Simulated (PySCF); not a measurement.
Computed IR spectrum (relative IR intensity) of a molecule CH₈OSi₂. The structure is a stationary point at r2SCAN-D4/def2-SVP. The values are those of a single conformer. These are r2SCAN-D4/def2-SVP in PySCF 2.14.0 values and carry that method's errors. Frequencies are harmonic and unscaled.

Lines under 2 % of the strongest are left out, and lines within 2 cm⁻¹ are merged.

| ν (cm⁻¹) | relative intensity |
|---|---|
| 190 | 34 |
| 260 | 11 |
| 543 | 2.1 |
| 691 | 35 |
| 714 | 21 |
| 758 | 20 |
| 823 | 87 |
| 842 | 19 |
| 891 | 10 |
| 902 | 100 |
| 937 | 3.5 |
| 946 | 19 |
| 951 | 11 |
| 955 | 55 |
| 1068 | 60 |
| 1372 | 2.6 |
| 2190 | 40 |
| 2217 | 35 |
| 2220 | 45 |
| 2222 | 32 |
| 2252 | 45 |
| 3889 | 34 |

Q: Which structure fits?
(A) C[Si@@H](O)[SiH3]
(B) O[SiH2]C[SiH3]
(C) OC[SiH2][SiH3]
(D) CO[SiH2][SiH3]

A: B, O[SiH2]C[SiH3]
